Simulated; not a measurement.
One thermal frame of composition TiAl, cell Ti24Al24, held well above this temperature first [in the run: it was liquid; mean temperature 1866 K (target 1870 K); density 3.33 g/cm³, volume +10 % from the start cell's], 1870 K, computed (plane waves, PAW) at several levels on the same positions and k-sampling (one point, (1/4, 1/4, 1/4)); no spin polarisation or spin-orbit coupling.

The frame comes from MD with PBE. The base level is PBE (cutoff 420 eV), whose static pressure on this k-sampling is -1.3 GPa. On the run's last frame a denser k-mesh moved the forces by 0.034 eV/Å rms, the static pressure by 0.00 GPa and the free energy by -2 meV/atom, which is about how far such values are converged. That check is the base level's. Differences between levels on one k-sampling err less than the absolute values. Cutoffs of the other levels: 500 eV for r2SCAN, the files' default (420 eV for most) otherwise. Volume per atom 18.66 Å³.

| level | static pressure less the base's (GPa) | rms force change from the base (eV/Å) | cost |
|---|---|---|---|
| PBE | 0 | 0 | (base) |
| r2SCAN | -1.3 | 0.06 | about 4 core-minutes (a rough figure) |

The program is a first-principles code.
